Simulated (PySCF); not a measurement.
Gas-phase reaction: SiO + 2 Cl → SiOCl2

Energies from PySCF, thermal terms from the rigid-rotor harmonic-oscillator model, ideal gas at 1 bar. † marks an energy on the PBE0/def2-TZVP geometry and frequencies; other levels use their own. MP2 and CCSD(T) freeze the core. Open shells (unrestricted): Cl (multiplicity 2, electronic degeneracy 6); the rest are closed-shell singlets. Spin-orbit splitting is ignored; it lowers the true energy and changes the entropy of Cl. SiOCl2: computed as isolated molecules; such fragments, hydroxides, amides, oligomers or adducts are transient or little studied in the gas. MP2 isn't extrapolated to the basis-set limit; its ΔH°(298 K) is -551.6 kJ in def2-SVP and -627.5 kJ in def2-TZVPP. CCSD(T) isn't extrapolated to the basis-set limit; its ΔH°(298 K) is -513.1 kJ in def2-SVP and -580.9 kJ in def2-TZVPP. The harmonic model lacks anharmonicity and excited electronic states, which grow with temperature; levels with a mode under 35 cm⁻¹ are left out. Warning, large T1 diagnostic: SiO (CCSD(T)/def2-SVP†).

ΔH° and ΔS° at 298 K: BLYP/def2-TZVP† -561 kJ, -246 J/K; CCSD(T)/def2-SVP† -513 kJ, -246 J/K; HF/def2-TZVP† -447 kJ, -246 J/K; MP2/def2-TZVPP† -627 kJ, -246 J/K; PBE/def2-SVP -612 kJ, -244 J/K.

Task: With the heat capacities included, give log10 K (1 bar) at 500, 600, 1400, 1800, 2500 K from BLYP/def2-TZVP†, CCSD(T)/def2-SVP†, HF/def2-TZVP†, MP2/def2-TZVPP†, PBE/def2-SVP.

Result: 
```tsv
T (K)	BLYP/def2-TZVP†	CCSD(T)/def2-SVP†	HF/def2-TZVP†	MP2/def2-TZVPP†	PBE/def2-SVP
500	45.7	40.7	33.8	52.7	51.1
600	36.0	31.8	26.0	41.7	40.5
1400	8.0	6.2	3.8	10.5	10.1
1800	3.4	2.0	0.1	5.3	5.0
2500	-1.1	-2.1	-3.5	0.3	0.1
```
